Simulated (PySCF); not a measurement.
Gas-phase reaction: Cu2 + HI ⇌ CuI + CuH

Energies from PySCF, thermal terms from the rigid-rotor harmonic-oscillator model, ideal gas at 1 bar. † marks an energy on the PBE0/def2-TZVP geometry and frequencies. CCSD(T) freezes the core. All species are closed-shell singlets. I: scalar-relativistic def2 core potential, no spin-orbit coupling. Cu: all electrons, no relativistic terms. CCSD(T) isn't extrapolated to the basis-set limit. Warning, large T1 diagnostic: Cu2, CuH, CuI (CCSD(T)/def2-SVP†, CCSD(T)/def2-TZVPP†).

CCSD(T)/def2-SVP† gives ΔH°(298 K) = -40 kJ.

Q: What do CCSD(T)/def2-TZVPP†, ωB97X-V/def2-TZVP†, r2SCAN/def2-TZVP† give?

A: CCSD(T)/def2-TZVPP†: -42 kJ; ωB97X-V/def2-TZVP†: -58 kJ; r2SCAN/def2-TZVP†: -43 kJ. For scale, ΔH°(298 K) is -40 kJ at this level, -53 kJ at ωB97M-V/def2-TZVP†, and runs from -82 to -19 kJ over the 18 levels computed.
